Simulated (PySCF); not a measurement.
Gas-phase reaction: GaBr3 + 2 GaH = 3 GaBr + H2

Energies from PySCF, thermal terms from the rigid-rotor harmonic-oscillator model, ideal gas at 1 bar. † marks an energy on the PBE0/def2-TZVP geometry and frequencies; other levels use their own. MP2 and CCSD(T) freeze the core. 6-31G* has spherical d functions here. All species are closed-shell singlets. B3LYP is the form with VWN-RPA correlation. Br, Ga: all electrons, no relativistic terms. GaH: computed as isolated molecules; such fragments, hydroxides, amides, oligomers or adducts are transient or little studied in the gas. MP2 isn't extrapolated to the basis-set limit; its ΔH°(298 K) is -149.9 kJ in def2-SVP and -161.0 kJ in def2-TZVPP. CCSD(T) isn't extrapolated to the basis-set limit; its ΔH°(298 K) is -154.4 kJ in def2-SVP and -159.5 kJ in def2-TZVPP. The harmonic model lacks anharmonicity and excited electronic states, which grow with temperature; levels with a mode under 35 cm⁻¹ are left out. Soft modes under 120 cm⁻¹ make the harmonic entropy rough for GaBr3.

ΔH° and ΔS° at 298 K: B3LYP/6-31G* -231 kJ, 125 J/K; B3LYP/def2-TZVP† -218 kJ, 126 J/K; CCSD(T)/def2-TZVPP† -160 kJ, 126 J/K; MP2/def2-SVP† -150 kJ, 126 J/K; PBE/def2-TZVP† -209 kJ, 126 J/K; PBE0/def2-SVP† -176 kJ, 126 J/K.

Task: With the heat capacities included, give log10 K (1 bar) at 600, 1000, 1600, 1800, 2000 K from B3LYP/6-31G*, B3LYP/def2-TZVP†, CCSD(T)/def2-TZVPP†, MP2/def2-SVP†, PBE/def2-TZVP†, PBE0/def2-SVP†.

Result: 
| T (K) | B3LYP/6-31G* | B3LYP/def2-TZVP† | CCSD(T)/def2-TZVPP† | MP2/def2-SVP† | PBE/def2-TZVP† | PBE0/def2-SVP† |
|---|---|---|---|---|---|---|
| 600 | 26.7 | 25.6 | 20.5 | 19.6 | 24.7 | 21.8 |
| 1000 | 18.5 | 17.9 | 14.8 | 14.3 | 17.4 | 15.7 |
| 1600 | 13.9 | 13.5 | 11.6 | 11.3 | 13.2 | 12.1 |
| 1800 | 13.0 | 12.7 | 11.0 | 10.7 | 12.4 | 11.4 |
| 2000 | 12.3 | 12.0 | 10.5 | 10.2 | 11.7 | 10.9 |
